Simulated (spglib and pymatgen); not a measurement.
Space group Immm (No. 71); a = 4.4497 Å, b = 5.8939 Å, c = 8.5384 Å, α = β = γ = 90.00°

```csv
atom,site,symmetry,x,y,z
Ca,4j,mm2,0.0000,0.5000,0.2010
Cd,2a,mmm,0.0000,0.0000,0.0000
Pt,4h,m2m,0.0000,0.2249,0.5000
```

**Question.** How many optical modes are there at Γ, of which symmetry, and which show in IR and Raman spectra?

**Answer.** Point group mmm, 5 atoms in the primitive cell, 15 modes. Γ = 2Ag + B1g + B2g + 2B3g + 3B1u + 3B2u + 3B3u. Acoustic: B1u + B2u + B3u. IR active: 2B1u + 2B2u + 2B3u. Raman active: 2Ag + B1g + B2g + 2B3g. Silent: none. (Labels as in phonopy's character tables, standard setting.)

**Question.** Which tensor components does the point group allow?

**Answer.** 
- Point group: mmm
- Centre of inversion: yes
- Chiral (Sohncke) group: no
- Spontaneous polarisation: forbidden
- Dielectric tensor: 3 independent; non-zero ε11, ε22, ε33
- Piezoelectric tensor: all zero
- Elastic tensor: 9 independent; non-zero C11, C12, C13, C22, C23, C33, C44, C55, C66

(Cartesian frame: a along x, b in the xy plane; Voigt indices.)

The structure is the DFT-relaxed one (GGA, GGA+U or r2SCAN) of Materials Project entry mp-1069824. (spglib and pymatgen; tolerance 0.01 Å.)
